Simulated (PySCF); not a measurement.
ClH3OSi, SMILES O[SiH2]Cl. Atoms are numbered in the order given.

```xyz
6

Si    -0.0679    -0.7310    -0.1746
O      1.5272    -0.7180    -0.5310
Cl    -0.7220     1.1304     0.4118
H     -0.7599    -1.1041    -1.4201
H     -0.3811    -1.6452     0.9465
H      2.1491    -0.4890     0.1653
```

Coordinates come from a r2SCAN-D4/def2-TZVP optimisation. Other conformers were not sampled.

The numbers are results of B3LYP/pcJ-1 run with PySCF, not measurements.

Isotropic couplings with Fermi-contact, spin-dipole and both spin-orbit terms, one fixed conformer, no vibrational averaging. Isotopes: 1H, 29Si.

Problem. Estimate the spin–spin coupling constants. (Estimate from the structure and the level; the computed values follow.)

Solution. 
```
pair    bonds apart  J (Hz)
------  -----------  ------
Si1–H4            1  -299.7
Si1–H5            1  -271.9
Si1–H6            2     2.8
H4–H5             2    30.4
H4–H6             3    12.4
H5–H6             3    -1.3
```
